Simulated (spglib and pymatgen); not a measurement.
```cif
data_Ba4Dy8Se16
_chemical_formula_sum 'Ba4 Dy8 Se16'
_space_group_name_H-M_alt 'Pnma'
_space_group_IT_number 62
_space_group_name_Hall '-P 2ac 2n'
_cell_length_a 12.81568
_cell_length_b 4.19822
_cell_length_c 15.15412
_cell_angle_alpha 90.000
_cell_angle_beta 90.000
_cell_angle_gamma 90.000
loop_
_atom_site_label
_atom_site_type_symbol
_atom_site_symmetry_multiplicity
_atom_site_Wyckoff_symbol
_atom_site_fract_x
_atom_site_fract_y
_atom_site_fract_z
_atom_site_occupancy
Ba1 Ba 4 c 0.24151 0.75000 0.33629 1
Dy1 Dy 4 c 0.06519 0.75000 0.10894 1
Dy2 Dy 4 c 0.42133 0.25000 0.10027 1
Se1 Se 4 c 0.20711 0.25000 0.16251 1
Se2 Se 4 c 0.12523 0.25000 0.47574 1
Se3 Se 4 c 0.02341 0.25000 0.71680 1
Se4 Se 4 c 0.41621 0.25000 0.42375 1
```

Q: Compute the powder pattern for Cu Kα1 radiation (λ = 1.54056 Å).

A: Simulated powder pattern, Cu Kα1, λ = 1.54056 Å (kinematic, ideal powder, no thermal factors, no anomalous dispersion; the 30 strongest lines at most, above 1 %, up to 2θ = 90°):

```
2θ (°)  d (Å)  I/Imax (%)          hkl
------  -----  ----------  -----------
13.81   6.408          24        (200)
18.12   4.893          18        (202)
23.46   3.789          53        (004)
23.89   3.721          95        (302)
25.21   3.530          63        (112)
25.34   3.512          34        (210)
27.60   3.229          27        (013)
28.45   3.135          15        (401)
28.49   3.131          89        (113)
30.26   2.951          40        (402)
30.40   2.938          56        (311)
32.57   2.747          36        (114)
34.80   2.576         100  (214)+(313)
35.21   2.547          57        (410)
35.72   2.512          32        (411)
38.27   2.350          49        (206)
41.50   2.174          17        (306)
42.28   2.136          23        (600)
42.32   2.134          31        (116)
42.74   2.114          57        (414)
43.00   2.102          35        (512)
43.06   2.099          68        (020)
44.13   2.050          41        (216)
48.91   1.861          22        (604)
49.61   1.836          15        (024)
49.83   1.828          27        (322)
53.53   1.711          16        (422)
58.95   1.565          28        (226)
67.18   1.392          17        (624)
75.64   1.256          16        (718)
```

The structure is the DFT-relaxed one (GGA, GGA+U or r2SCAN) of Materials Project entry mp-1193797. By spglib and pymatgen, symprec 0.01 Å.
